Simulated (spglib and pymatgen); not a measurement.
Given:

```
BaFe2PbO5
1.0
    5.85743     0.00000     0.00000
    0.00000     4.02615     0.00000
    0.00000     0.00000    21.60656
Ba Fe Pb O
4 8 4 20
Direct
  0.01990   0.25000   0.68460
  0.98010   0.75000   0.31540
  0.48010   0.75000   0.18460
  0.51990   0.25000   0.81540
  0.47790   0.25000   0.31330
  0.52210   0.75000   0.68670
  0.02210   0.75000   0.81330
  0.97790   0.25000   0.18670
  0.48060   0.25000   0.05320
  0.51940   0.75000   0.94680
  0.01940   0.75000   0.55320
  0.98060   0.25000   0.44680
  0.51080   0.25000   0.57110
  0.48920   0.75000   0.42890
  0.98920   0.75000   0.07110
  0.01080   0.25000   0.92890
  0.05940   0.25000   0.53740
  0.94060   0.75000   0.46260
  0.44060   0.75000   0.03740
  0.55940   0.25000   0.96260
  0.21410   0.25000   0.10900
  0.78590   0.75000   0.89100
  0.28590   0.75000   0.60900
  0.71410   0.25000   0.39100
  0.23330   0.25000   0.39080
  0.76670   0.75000   0.60920
  0.26670   0.75000   0.89080
  0.73330   0.25000   0.10920
  0.22840   0.25000   0.24990
  0.77160   0.75000   0.75010
  0.27160   0.75000   0.74990
  0.72840   0.25000   0.25010
  0.02040   0.25000   0.82300
  0.97960   0.75000   0.17700
  0.47960   0.75000   0.32300
  0.52040   0.25000   0.67700
```

### Question
Find the space group, the conventional cell and the occupied Wyckoff positions.

### Answer
Orthorhombic, point group mmm, Pearson symbol oP36; the primitive cell holds 36 atoms. Sites, in one of the equivalent choices of origin:

Space group Pnma (No. 62); a = 5.8574 Å, b = 4.0262 Å, c = 21.6066 Å, α = 90.00°, β = 90.00°, γ = 90.00°

```tsv
atom	site	symmetry	x	y	z
Ba	4c	.m.	0.0199	0.2500	0.6846
Fe	4c	.m.	0.4779	0.2500	0.3133
Fe	4c	.m.	0.4806	0.2500	0.0532
Pb	4c	.m.	0.0108	0.2500	0.9289
O	4c	.m.	0.0594	0.2500	0.5374
O	4c	.m.	0.2141	0.2500	0.1090
O	4c	.m.	0.2333	0.2500	0.3908
O	4c	.m.	0.2284	0.2500	0.2499
O	4c	.m.	0.0204	0.2500	0.8230
```

The structure is the DFT-relaxed one (GGA, GGA+U or r2SCAN) of Materials Project entry mp-1215009. By spglib and pymatgen, symprec 0.01 Å.
